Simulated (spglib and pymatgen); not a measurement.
# DyFeSi in P4/nmm

Space group P4/nmm, origin choice 1 (No. 129); a = b = 4.0392 Å, c = 6.3844 Å, α = β = γ = 90.00°

```
atom  site  symmetry       x       y       z
----  ----  --------  ------  ------  ------
Dy      2c       4mm  0.0000  0.5000  0.3121
Fe      2a      -4m2  0.0000  0.0000  0.0000
Si      2c       4mm  0.5000  0.0000  0.1788
```

List all atoms of the conventional cell.

6 atoms, in fractional coordinates:

| atom | x | y | z |
|---|---|---|---|
| Dy | 0.0000 | 0.5000 | 0.3121 |
| Dy | 0.5000 | 0.0000 | 0.6879 |
| Fe | 0.0000 | 0.0000 | 0.0000 |
| Fe | 0.5000 | 0.5000 | 0.0000 |
| Si | 0.0000 | 0.5000 | 0.8212 |
| Si | 0.5000 | 0.0000 | 0.1788 |

The structure is the DFT-relaxed one (GGA, GGA+U or r2SCAN) of Materials Project entry mp-22698. Analysis: spglib and pymatgen, 0.01 Å.
